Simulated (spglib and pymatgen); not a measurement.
**CaZr(SO4)3: a form to analyse**

Space group R3c, hexagonal axes (No. 161); a = 9.122 Å, b = 9.122 Å, c = 23.374 Å, α = 90.00°, β = 90.00°, γ = 120.00°

```json
[
 {"atom": "Ca", "site": "6a", "symmetry": "3.", "x": "0.0000", "y": "0.0000", "z": "0.1433"},
 {"atom": "Zr", "site": "6a", "symmetry": "3.", "x": "0.0000", "y": "0.0000", "z": "0.3547"},
 {"atom": "S", "site": "18b", "symmetry": "1", "x": "0.3828", "y": "0.0407", "z": "0.0827"},
 {"atom": "O", "site": "18b", "symmetry": "1", "x": "0.1906", "y": "0.2080", "z": "0.1990"},
 {"atom": "O", "site": "18b", "symmetry": "1", "x": "0.2087", "y": "0.1715", "z": "0.3013"},
 {"atom": "O", "site": "18b", "symmetry": "1", "x": "0.2136", "y": "0.0117", "z": "0.0929"},
 {"atom": "O", "site": "18b", "symmetry": "1", "x": "0.0388", "y": "0.2032", "z": "0.4081"}
]
```

Which lines does a powder of this crystal give with neutron radiation (λ = 1.5401 Å)?

Simulated powder pattern, neutron, λ = 1.5401 Å (kinematic, ideal powder, no thermal factors, coherent scattering alone; the 30 strongest lines at most, above 1 %, up to 2θ = 90°):

| 2θ (°) | d (Å) | I/Imax (%) | hkl |
|---|---|---|---|
| 13.51 | 6.545 | 30 | (0 1 -1 2) |
| 18.87 | 4.698 | 19 | (1 0 -1 4) |
| 22.56 | 3.936 | 100 | (1 1 -2 3) |
| 27.22 | 3.273 | 20 | (0 2 -2 4) |
| 30.14 | 2.962 | 26 | (2 1 -3 1)+(1 1 -2 6) |
| 40.19 | 2.241 | 11 | (1 0 -1 10) |
| 40.48 | 2.226 | 30 | (2 1 -3 7) |
| 41.20 | 2.189 | 40 | (2 2 -4 3) |
| 43.28 | 2.088 | 16 | (1 2 -3 8) |
| 46.07 | 1.968 | 12 | (2 2 -4 6) |
| 49.46 | 1.841 | 46 | (2 1 -3 10) |
| 49.71 | 1.832 | 27 | (1 3 -4 7) |
| 53.06 | 1.724 | 44 | (4 1 -5 0) |
| 59.99 | 1.540 | 21 | (2 1 -3 13)+(2 3 -5 8) |
| 60.64 | 1.525 | 16 | (3 1 -4 11)+(0 5 -5 4) |
| 62.13 | 1.492 | 19 | (3 3 -6 3) |
| 67.29 | 1.390 | 12 | (1 3 -4 13)+(5 0 -5 8) |
| 67.90 | 1.379 | 15 | (5 1 -6 4)+(2 3 -5 11) |
| 71.58 | 1.317 | 15 | (6 0 -6 0) |
| 72.07 | 1.309 | 15 | (0 5 -5 10) |
| 72.27 | 1.306 | 14 | (5 1 -6 7) |
| 72.74 | 1.299 | 12 | (0 0 0 18) |
| 76.13 | 1.249 | 16 | (1 2 -3 17)+(1 1 -2 18) |
| 79.01 | 1.210 | 16 | (4 3 -7 7) |
| 79.58 | 1.203 | 17 | (5 2 -7 6)+(1 6 -7 1) |
| 81.47 | 1.180 | 13 | (1 5 -6 11)+(1 6 -7 4) |
| 83.53 | 1.156 | 12 | (0 1 -1 20) |
| 84.20 | 1.149 | 14 | (2 4 -6 13) |
| 85.42 | 1.135 | 16 | (4 3 -7 10) |
| 88.04 | 1.108 | 14 | (3 4 -7 11)+(7 0 -7 4) |

Coordinates from mp-2713932 of the Materials Project (computed, not measured). Worked out with spglib and pymatgen to 0.01 Å.
